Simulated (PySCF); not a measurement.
GeH3O4, SMILES [OH][Ge]([OH])([OH])[O] (connectivity only; charge and spin as stated), charge -1, multiplicity 1.

Coordinates come from a PBE-D3(BJ)/def2-SVPD optimisation. The multiplicity is an assumed one; no other spin state was optimised. The isomer is the one that the SMILES or the coordinates give; other isomers of the formula were not compared. Other conformers were not sampled.

These are PBE-D3(BJ)/def2-SVPD (PySCF) values and carry that method's errors.

Frequencies are harmonic and unscaled.

**Question.** Give all harmonic wavenumbers and intensities. (An estimate is asked for; the answer gives what the named calculation found.)

**Answer.** 
| mode | ν (cm⁻¹) | IR (km/mol) | moving atoms (share of kinetic energy) |
|---|---|---|---|
| 1 | 136 | 11.6 | O 76 %, H 23 % |
| 2 | 164 | 3.2 | O 69 %, H 30 % |
| 3 | 200 | 9.2 | H 53 %, O 42 % |
| 4 | 239 | 22.7 | O 64 %, Ge 18 %, H 18 % |
| 5 | 248 | 30.5 | O 58 %, H 22 %, Ge 20 % |
| 6 | 251 | 20.9 | O 52 %, H 28 %, Ge 20 % |
| 7 | 299 | 73.1 | H 72 %, O 27 % |
| 8 | 315 | 125.0 | H 68 %, O 29 % |
| 9 | 562 | 108.2 | O 80 %, Ge 17 % |
| 10 | 586 | 79.8 | O 84 %, Ge 12 % |
| 11 | 598 | 160.5 | O 76 %, Ge 22 % |
| 12 | 832 | 107.9 | O 80 %, Ge 16 % |
| 13 | 871 | 95.8 | H 89 %, O 9 % |
| 14 | 912 | 105.1 | H 90 %, O 10 % |
| 15 | 925 | 121.1 | H 83 %, O 12 % |
| 16 | 3726 | 14.1 | H 94 % |
| 17 | 3729 | 14.8 | H 94 % |
| 18 | 3735 | 20.2 | H 94 % |
